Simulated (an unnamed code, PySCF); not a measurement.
Reaction (SMILES): [GeH3][c]1c[c-]cs1 -> [GeH2-][c]1cccs1
Geometries: B3LYP-D3(BJ)/def2-TZVP minima from the unnamed code, one conformer each, not searched for the lowest. Frequencies are from the unnamed code or PySCF. Unstable Hartree-Fock reference: [GeH3][c]1c[c-]cs1, [GeH2-][c]1cccs1.

Wanted: isomerisation energy (enthalpy at 298 K, with B3LYP-D3(BJ) rigid-rotor harmonic-oscillator terms), in kcal/mol. Correlated levels leave the core frozen unless marked. No spin-orbit coupling. The frozen core is the preceding noble-gas configuration, with the filled d and f shells of earlier blocks. Non-relativistic. Anions need diffuse functions: def2-D sets add few; the other sets have none. CBS(X,Y): correlation extrapolated as X^-3; Hartree-Fock from the larger set.

```
level                         program  isomerisation energy (kcal/mol)
---------------------  --------------  -------------------------------
HF/def2-SVPD                  unnamed                            -35.0
HF/def2-TZVPPD                unnamed                            -35.9
PBE/def2-TZVPD                unnamed                            -33.6
PBE-D3(BJ)/def2-TZVPD  unnamed + dftd3                            -33.8
r2SCAN-D4/def2-TZVPD  unnamed + dftd4                            -33.0
B97M-V/def2-TZVPD             unnamed                            -30.9
PBE0-D4/def2-TZVP     unnamed + dftd4                            -35.5
```

Problem. Predict the CCSD(T)/CBS(def2-TZVPPD,def2-QZVPPD) result (unnamed code).

Solution. -32.8 kcal/mol, so PBE0-D4/def2-TZVP differs from it by -2.7 kcal/mol.
